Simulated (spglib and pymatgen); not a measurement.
**Tm4Ga21Ni10 in C2/m**

```cif
data_Ga42Ni20Tm8
_chemical_formula_sum 'Tm8 Ga42 Ni20'
_space_group_name_H-M_alt 'C2/m'
_space_group_IT_number 12
_space_group_name_Hall '-C 2y'
_cell_length_a 20.77083
_cell_length_b 4.04652
_cell_length_c 15.50642
_cell_angle_alpha 90.000
_cell_angle_beta 123.669
_cell_angle_gamma 90.000
loop_
_space_group_symop_operation_xyz
  'x, y, z'
  '-x, -y, -z'
  '-x, y, -z'
  'x, -y, z'
  'x+1/2, y+1/2, z'
  '-x+1/2, -y+1/2, -z'
  '-x+1/2, y+1/2, -z'
  'x+1/2, -y+1/2, z'
loop_
_atom_site_label
_atom_site_type_symbol
_atom_site_symmetry_multiplicity
_atom_site_Wyckoff_symbol
_atom_site_fract_x
_atom_site_fract_y
_atom_site_fract_z
_atom_site_occupancy
Tm1 Tm 4 i 0.12050 0.00000 0.33310 1
Tm2 Tm 4 i 0.26910 0.50000 0.17330 1
Ga1 Ga 4 i 0.03960 0.50000 0.36670 1
Ga2 Ga 4 i 0.20180 0.00000 0.00370 1
Ga3 Ga 4 i 0.29810 0.00000 0.49710 1
Ga4 Ga 4 i 0.11710 0.00000 0.55170 1
Ga5 Ga 4 i 0.38500 0.00000 0.29650 1
Ga6 Ga 4 i 0.24750 0.00000 0.29320 1
Ga7 Ga 4 i 0.39830 0.00000 0.00360 1
Ga8 Ga 4 i 0.00690 0.00000 0.09080 1
Ga9 Ga 4 i 0.06470 0.00000 0.79560 1
Ga10 Ga 2 d 0.00000 0.50000 0.50000 1
Ga11 Ga 4 i 0.12770 0.50000 0.19640 1
Ni1 Ni 4 i 0.00200 0.50000 0.18490 1
Ni2 Ni 4 i 0.13440 0.00000 0.10530 1
Ni3 Ni 4 i 0.25090 0.00000 0.61540 1
Ni4 Ni 4 i 0.34690 0.00000 0.11400 1
Ni5 Ni 4 i 0.02430 0.00000 0.60660 1
```

Problem. Decompose the zone-centre vibrations into irreducible representations and say which are IR or Raman active.

Solution. Point group 2/m, 35 atoms in the primitive cell, 105 modes. Γ = 34Ag + 17Bg + 18Au + 36Bu. Acoustic: Au + 2Bu. IR active: 17Au + 34Bu. Raman active: 34Ag + 17Bg. Silent: none. (Labels as in phonopy's character tables, standard setting.)

Structure: Materials Project mp-1203076, relaxed with DFT. By spglib and pymatgen, symprec 0.01 Å.
